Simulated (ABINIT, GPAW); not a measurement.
A GPAW input for a self-consistent single point of CuInSe2 (I-42d, 8 atoms in the cell) (DFT PBE, plane waves, GPAW PAW datasets PBE (gpaw-data 1.0.1)):

```python
from ase import Atoms
from ase.units import GPa
from gpaw import GPAW, PW, FermiDirac

atoms = Atoms(['In', 'In', 'Cu', 'Cu', 'Se', 'Se', 'Se', 'Se'],
              cell=[[-2.782920, 2.782920, 5.594728],
                    [2.782920, -2.782920, 5.594728],
                    [2.782920, 2.782920, -5.594728]],
              positions=[[0.000000, 0.000000, 5.594728],
                         [2.782920, 0.000000, 2.797364],
                         [0.000000, 0.000000, 0.000000],
                         [0.000000, 2.782920, 2.797364],
                         [1.502777, 1.391460, 6.993410],
                         [4.174380, 1.280143, -1.398682],
                         [1.280143, 1.391460, 1.398682],
                         [-1.391460, 1.502777, 4.196046]],
              pbc=True)

calc = GPAW(mode=PW(800),
            xc='PBE',
            kpts=(3, 3, 3),
            occupations=FermiDirac(0.01),
            nbands=-4,
            convergence={'bands': -2},
            symmetry={'symmorphic': False, 'tolerance': 0.0005},
            maxiter=100)

atoms.calc = calc

energy = atoms.get_potential_energy()
print('Energy (eV):', round(energy, 6))
forces = atoms.get_forces()
print('Forces (eV/Ang):')
print(forces.round(5))
stress = atoms.get_stress()
print('Stress (GPa, Voigt):', (stress / GPa).round(4))
```

### Question
Translate this input to ABINIT.

### Answer
One input that does it (others would too):

```
# CuInSe2, JTH v2.0 PBE PAW
pp_dirpath "./"
pseudos "In.GGA_PBE-JTH.xml, Cu.GGA_PBE-JTH.xml, Se.GGA_PBE-JTH.xml"
acell 3*1.0 Angstrom
rprim
        -2.7829200000    2.7829200000    5.5947280000
         2.7829200000   -2.7829200000    5.5947280000
         2.7829200000    2.7829200000   -5.5947280000
natom 8
ntypat 3
znucl 49 29 34
typat 1 1 2 2 3 3 3 3
xcart
        -0.0000000000   -0.0000000000    5.5947280000
         2.7829200000   -0.0000000000    2.7973640000
         0.0000000000    0.0000000000    0.0000000000
        -0.0000000000    2.7829200000    2.7973640000
         1.5027768000    1.3914600000    6.9934100000
         4.1743800000    1.2801432000   -1.3986820000
         1.2801432000    1.3914600000    1.3986820000
        -1.3914600000    1.5027768000    4.1960460000
      Angstrom
ecut 30 Ha
pawecutdg 60 Ha
pawovlp -1
pawxcdev 0
ixc 11
occopt 3
tsmear 0.01 eV
nband 55
kptopt 1
ngkpt 3 3 3
nshiftk 1
shiftk 0 0 0
nstep 50
toldfe 1.0e-09
prtwf 0
prtden 0
prtvol 1
enunit 1
```

Basis settings and potentials, where a program has them, do not carry over. This input uses DFT, PBE, plane waves, PAW (JTH v2.0 PBE PAW).

The starting cell has typed, rounded lattice constants, without a prior relaxation at this level. Its lattice was rescaled by a random factor within 2.5 % of one. For this run, on top of that: lattice scaled by 0.98.
